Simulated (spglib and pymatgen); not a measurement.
Space group Pnma (No. 62); a = 11.376 Å, b = 4.149 Å, c = 11.353 Å, α = β = γ = 90.00°

| atom | site | symmetry | x | y | z |
|---|---|---|---|---|---|
| Y | 4c | .m. | 0.0591 | 0.2500 | 0.3729 |
| Y | 4c | .m. | 0.2187 | 0.2500 | 0.6973 |
| Y | 4c | .m. | 0.3810 | 0.2500 | 0.4439 |
| Ni | 4c | .m. | 0.1281 | 0.2500 | 0.1331 |
| Ge | 4c | .m. | 0.0195 | 0.7500 | 0.1870 |
| Ge | 4c | .m. | 0.3064 | 0.2500 | 0.0056 |

**Question.** Which lines does a powder of this crystal give with neutron radiation (λ = 1.5401 Å)?

**Answer.** Simulated powder pattern, neutron, λ = 1.5401 Å (kinematic, ideal powder, no thermal factors, coherent scattering alone; the 30 strongest lines at most, above 1 %, up to 2θ = 90°):

```csv
2θ (°),d (Å),I/Imax (%),hkl
11.00,8.036,25,(101)
17.42,5.085,24,(201)
30.95,2.886,49,(212)
31.97,2.796,89,(013)
32.42,2.759,23,(401)
32.48,2.754,24,(104)
35.72,2.510,100,(312)
39.17,2.297,83,(411)
41.61,2.168,32,(412)
41.65,2.166,71,(214)
42.83,2.109,36,(205)
43.58,2.075,92,(020)
46.57,1.948,42,(305)
51.74,1.765,46,(513)
57.20,1.609,25,(701)
61.89,1.497,41,(117)
62.76,1.479,39,(225)
63.92,1.455,26,(506)
65.67,1.420,49,(325)
66.47,1.405,37,(713)
72.71,1.299,23,(033)
74.56,1.271,38,(721)+(804)
74.89,1.267,31,(332)
77.04,1.236,29,(431)
78.69,1.215,27,(234)
78.72,1.214,36,(418)
79.29,1.207,33,(019)
80.55,1.191,39,(526)
81.26,1.183,24,(912)
81.33,1.182,25,(716)
```

Coordinates from mp-1207820 of the Materials Project (computed, not measured). Analysis: spglib and pymatgen, 0.01 Å.
